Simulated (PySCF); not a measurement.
Gas-phase reaction: ZrCl₃OH + ClO + HCl ⇌ ZrCl₂(OH)₂ + 3 Cl

Computed with PySCF and rigid-rotor harmonic-oscillator thermochemistry at 1 bar. † marks an energy on the PBE0/def2-TZVP geometry and frequencies. Open shells (unrestricted): ClO (multiplicity 2), Cl (multiplicity 2); the rest are closed-shell singlets. Spin-orbit splitting is ignored; it lowers the true energy and changes the entropy of ClO, Cl. Zr: scalar-relativistic def2 core potential, no spin-orbit coupling. ZrCl₃OH, ZrCl₂(OH)₂: computed as isolated molecules; such fragments, hydroxides, amides, oligomers or adducts are transient or little studied in the gas.

r2SCAN/def2-TZVP† gives ΔH°(298 K) = 261 kJ.

**Question.** What do PBE0/def2-QZVP†, ωB97M-V/def2-TZVP†, BLYP/def2-TZVP† give?

**Answer.** PBE0/def2-QZVP†: 251 kJ; ωB97M-V/def2-TZVP†: 242 kJ; BLYP/def2-TZVP†: 246 kJ. For scale, ΔH°(298 K) is 261 kJ at this level, 242 kJ at ωB97M-V/def2-TZVP†, and runs from 210 to 364 kJ over the 13 levels computed.
